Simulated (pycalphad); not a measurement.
## Effect of Mg content in Al-Mg-Fe-Cu

Source of the numbers: pycalphad with the COST 507 light-alloy database (1999); pressure 1 atm. The data set is of 1999 and partly superseded. Not assessed as a whole: an extrapolation from subsystems, which can miss ternary compounds. Phase fractions are per mole of atoms.

| alloy | liquidus (°C) | first solid | solidus (°C) | phases at 227 °C |
|---|---|---|---|---|
| Al-0.3014Mg-0.8905Fe-6.89Cu (wt.%) | 636 | fcc | 542 | fcc 0.89, ALCU_THETA 0.09, AL13FE4 0.02, SPHASE under 0.01 |
| Al-1.216Mg-0.8914Fe-6.897Cu (wt.%) | 641 | AL13FE4 | 526 | fcc 0.88, ALCU_THETA 0.06, SPHASE 0.05, AL13FE4 0.02 |
| Al-2.434Mg-0.8926Fe-6.906Cu (wt.%) | … | AL13FE4 | … | … |

Q: Some entries are withheld; supply them.

A: 
- Al-2.434Mg-0.8926Fe-6.906Cu (wt.%), liquidus (°C): 658
- Al-2.434Mg-0.8926Fe-6.906Cu (wt.%), solidus (°C): 506
- Al-2.434Mg-0.8926Fe-6.906Cu (wt.%), phases at 227 °C: fcc 0.87, SPHASE 0.10, AL13FE4 0.02, ALCU_THETA 0.01

Database names, with the compositions (at.%) that they take in these runs: AL13FE4: Al 76 Fe 24; ALCU_THETA: Al 67 Cu 32; SPHASE: Al 50 Mg 25 Cu 25.
